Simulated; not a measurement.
Unnamed-code run on AlN (P6_3mc, 4 atoms in the cell): self-consistent single point.

Method of the run: PBEsol, default PAW files made with PBE (plane waves; the unnamed code).

```
CELL_PARAMETERS angstrom
      3.12859     0.00000     0.00000
     -1.56429     2.70944     0.00000
      0.00000     0.00000     5.01696
ATOMIC_POSITIONS crystal
  Al 0.66667 0.33333 0.49929
  Al 0.33333 0.66667 0.99929
  N  0.66667 0.33333 0.88071
  N  0.33333 0.66667 0.38071
```

Reference input (self-consistent single point, DFT, PBE, plane waves, default PAW files): basis.ecutwfc = 420 eV; kpoints.mp_grid.grid = 10 10 6; hamiltonian.xc = pbe; hamiltonian.pseudopotentials = {kind: paw} (the program's default PAW files); scf.occupations.method = fermi_dirac; scf.occupations.width = 0.02 eV. This run's input differs from it in these lines:

Input for the unnamed code:
```diff
@@ -16,3 +16,3 @@
 hamiltonian:
-  xc: pbe
+  xc: pbesol
   pseudopotentials: { kind: paw }
```

The program printed (abridged):

```
SCF iter   1: F=—  HF=-1811.923912 eV  |F-HF|=—  |Δ(HF+E_count)|=         —  Δρ=1.03e-2  dr2=4.84e-2  ethr=1.77e-3  ⟨swp⟩=6.3  Hψ=4602  notcnv=0
all-band conjugate gradients solve this SCF's bands
preconditioner: auto → none
SCF iter   2: F=—  HF=-1811.910248 eV  |F-HF|=—  |Δ(HF+E_count)|=   1.37e-2  Δρ=1.29e-3  dr2=7.70e-4  ethr=3.03e-4  ⟨swp⟩=2.9  Hψ=1681  notcnv=0
SCF iter   3: F=—  HF=-1811.910097 eV  |F-HF|=—  |Δ(HF+E_count)|=   1.51e-4  Δρ=4.74e-4  dr2=5.27e-5  ethr=4.81e-6  ⟨swp⟩=2.0  Hψ=1055  notcnv=0
SCF iter   4: F=—  HF=-1811.909940 eV  |F-HF|=—  |Δ(HF+E_count)|=   1.57e-4  Δρ=2.06e-5  dr2=7.11e-8  ethr=6.25e-10  ⟨swp⟩=4.7  Hψ=3772  notcnv=0
iter 5 did not close the SCF: its close was put off for the readings that it lacked (scf_convergence_deferred on its scf_iter line)
SCF iter   5: F=-1811.909940 eV  HF=-1811.909940 eV  |F-HF|=2.46e-10  |Δ(HF+E_count)|=   3.44e-8  Δρ=1.30e-6  dr2=2.53e-10  ethr=4.44e-10  ⟨swp⟩=2.3  Hψ=1093  notcnv=0
SCF iter   6: F=-1811.909940 eV  HF=-1811.909940 eV  |F-HF|=2.73e-12  |Δ(HF+E_count)|=  2.54e-10  Δρ=1.64e-7  dr2=5.51e-12  ethr=1.58e-12  ⟨swp⟩=1.0  Hψ=2027  notcnv=0
SCF 1 converged in 6 iterations: F = -1811.909940 eV  dr2 = 5.51e-12
Free energy (F): -1811.909940 eV
Internal energy: -1811.909940 eV  (E = F + TS)
E sigma→0 (E₀):  -1811.909940 eV
Fermi energy:    8.841821 eV
--- Forces (eV/Å), atoms counted from 1 ---
  atom   1  Al     0.00000000    -0.00000000    -0.00630301
  atom   2  Al     0.00000000     0.00000000    -0.00630301
  atom   3  N      0.00000000     0.00000000     0.00630450
  atom   4  N     -0.00000000    -0.00000000     0.00630450
--- Stress (GPa, compression-positive) ---
       -3.069961       0.000000      -0.000000
        0.000000      -3.069961       0.000000
       -0.000000       0.000000      -3.233828
  P = ⅓ Tr σ = -3.1246 GPa (-31.246 kbar)
  The stress holds the Pulay correction. Without it, at fixed plane waves, as pw.x and ABINIT print it: P = -3.6358 GPa
```

The run converged in 6 iterations. Against the reference run the pressure goes from 0.25 to -3.12 GPa, the largest force moves little (0.004 to 0.006 eV/Å) and the gap on the mesh goes from 4.047 to 3.968 eV.

The starting cell comes from a database of computed structures (which also holds hypothetical and non-ambient phases and stackings), without a prior relaxation at this level. With a pressure of about -3 GPa the cell is away from its equilibrium volume at this level. The unnamed code's pressure includes its estimate of the finite-basis (Pulay) stress. Without the estimate this run gives -3.64 GPa.
